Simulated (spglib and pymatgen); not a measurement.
**NaIn3: a form to analyse**

NaIn₃: hexagonal, a = 6.5735 Å, b = 6.5735 Å, c = 5.4476 Å, α = 90.00°, β = 90.00°, γ = 120.00°.

**Question.** Compute d for (102) and (3 -2 -1) and their interplanar angle.

**Answer.** d(102) = 2.457 Å, d(3 -2 -1) = 2.001 Å, angle between normals 91.6°; both lie in the zone [4 7 -2].

**Question.** Give the spacings of the planes (2 3 -2) and (2 2 -1) and the angle between them.

**Answer.** d(2 3 -2) = 1.178 Å, d(2 2 -1) = 1.573 Å, angle between normals 10.8°; both lie in the zone [1 -2 -2].

**Question.** Compute d for (301) and (210) and their interplanar angle.

**Answer.** d(301) = 1.792 Å, d(210) = 2.152 Å, angle between normals 26.8°; both lie in the zone [-1 2 3].

Structure: Materials Project mp-864754, relaxed with DFT. Worked out with spglib and pymatgen to 0.01 Å.
